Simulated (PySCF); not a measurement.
Gas-phase reaction: Sb(CH3)3 → SbH3 + 3 CH2

Energies from PySCF, thermal terms from the rigid-rotor harmonic-oscillator model, ideal gas at 1 bar. † marks an energy on the PBE0/def2-TZVP geometry and frequencies; other levels use their own. MP2 freezes the core. Open shells (unrestricted): CH2 (multiplicity 3); the rest are closed-shell singlets. B3LYP is the form with VWN-RPA correlation. Sb: scalar-relativistic def2 core potential, no spin-orbit coupling. MP2 isn't extrapolated to the basis-set limit.

```tsv
level	ΔH°(298 K), kJ
B3LYP/def2-TZVP†	1227
BLYP/def2-TZVP†	1220
HF/def2-TZVP†	…
M06-2X/def2-TZVP†	1269
MP2/def2-SVP†	…
MP2/def2-TZVPP†	…
PBE0/def2-TZVP	1252
r2SCAN/def2-TZVP†	…
```

Problem. Fill in the missing entries.

Solution. 
- HF/def2-TZVP†, ΔH°(298 K), kJ: 824
- MP2/def2-SVP†, ΔH°(298 K), kJ: 1228
- MP2/def2-TZVPP†, ΔH°(298 K), kJ: 1307
- r2SCAN/def2-TZVP†, ΔH°(298 K), kJ: 1209
